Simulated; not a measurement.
DFT, PBE, plane waves, the program's default PAW files: TaAl3, long cell, atoms displaced (from the phase in space group 139, mp-869) (Al27Ta9), 36 atoms. Basis and mesh were picked for this test and aren't claimed converged.

* **cell**: 5.04, 5.04, 45.38 Å; 135.3, 135.3, 65.1°
* **distance to the nearest atom**: 2.62 to 2.71 Å
* **task**: single point
* **k mesh**: 6×6×1
* **hamiltonian.xc**: pbe
* **kind of files**: paw
* **scf.occupations.method**: gaussian
* **scf.occupations.width**: 0.1 eV
* **scf.initial_density.chi_scale**: 0.1
* **output.forces**: true
* **binding of workers (--pin)**: off
* **k-point pools (--kpoint-pools)**: 1
* **memory maximum (--max-ram)**: 8GiB
* **accuracy**: medium (default)
* **basis.precision**: auto (default)
* **basis.xc_grid**: 2 (default)
* **scf.eigensolver.kind**: auto (default)
* **scf.convergence.dr2_threshold**: 5.62488e-07 (default)
* **scf.lower_state_search**: light (default)
* **k-points after symmetry**: 20
* **bands at the start**: 135
* **electrons**: 198
* **plane waves at Γ**: 11019
* **cutoff (eV)**: 420
* **FFT grid**: 36×36×320
* **symmetry operations**: 1

Settings of this run: scf.mixing.algorithm = auto, scf.mixing.preconditioner = none, scf.algorithm = auto; 4 threads.

| iteration | dr2 (eV) | Hψ |
|---|---|---|
| 1 | 6.54e0 | 12620 |
| 2 | 3.38e1 | 4065 |
| 3 | 1.62e3 | 5947 |
| 4 | 1.05e3 | 4471 |
| 5 | 8.05e1 | 6065 |
| 6 | 1.71e1 | 4768 |
| 7 | 5.37e0 | 2199 |
| 8 | 9.50e-1 | 2946 |
| 9 | 1.10e-1 | 2426 |
| 10 | 2.20e-1 | 2389 |
| 11 | 6.42e-2 | 2165 |
| 12 | 7.60e-3 | 2311 |
| 13 | 5.64e-3 | 2773 |
| 14 | 3.21e-3 | 2241 |
| 15 | 5.94e-4 | 2227 |
| 16 | 6.52e-5 | 2222 |
| 17 | 2.32e-5 | 2564 |
| 18 | 2.06e-5 | 2764 |
| 19 | 2.45e-5 | 2643 |
| 20 | 3.41e-6 | 2179 |
| 21 | 5.57e-7 | 7632 |

It converged after 21 SCF iterations (all cycles of the run, searches included).

Task: The cycle is slow. Which setting should be changed?

Result: This is not unique; one that fits is scf.mixing.preconditioner = kerker_dos (9 SCF iterations (all cycles of the run, searches included)) or scf.mixing.preconditioner = ldos (9 SCF iterations (all cycles of the run, searches included)) or scf.mixing.preconditioner = auto (default) (10 SCF iterations (all cycles of the run, searches included)) or scf.mixing.preconditioner = kerker (10 SCF iterations (all cycles of the run, searches included)) or scf.mixing.preconditioner = local_kerker (11 SCF iterations (all cycles of the run, searches included)), all else kept. The other changes of this size gave: scf.mixing.algorithm = broyden (28). The first change moves the result by: energy under 0.001 meV/atom, forces (largest component) 0.24 meV/Å. Counts are of single runs.

Keys are those of the program.
